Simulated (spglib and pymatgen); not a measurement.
Space group F-43m (No. 216); a = b = c = 6.8986 Å, α = β = γ = 90.00°

```csv
atom,site,symmetry,x,y,z
Dy,4b,-43m,0.5000,0.5000,0.5000
Ni,16e,.3m,0.8760,0.8760,0.8760
Au,4c,-43m,0.2500,0.2500,0.2500
```

In the conventional cell, repeated periodically, the Au atom at (0.2500, 0.2500, 0.2500) of the first cell is removed; no atom relaxes.

### Question
Which space group has the crystal after this change?

### Answer
Cubic, point group -43m (order 24, from 24), Pearson symbol cP23. (No energy is implied.) Sites in one of the equivalent settings:

Space group P-43m (No. 215); a = b = c = 6.899 Å, α = β = γ = 90.00°

| atom | site | symmetry | x | y | z |
|---|---|---|---|---|---|
| Dy | 4e | .3m | 0.2500 | 0.2500 | 0.2500 |
| Ni | 12i | ..m | 0.1260 | 0.1260 | 0.6260 |
| Au | 3c | -42.m | 0.0000 | 0.5000 | 0.5000 |
| Ni | 4e | .3m | 0.6260 | 0.6260 | 0.6260 |

Coordinates from mp-1077279 of the Materials Project (computed, not measured). By spglib and pymatgen, symprec 0.01 Å.
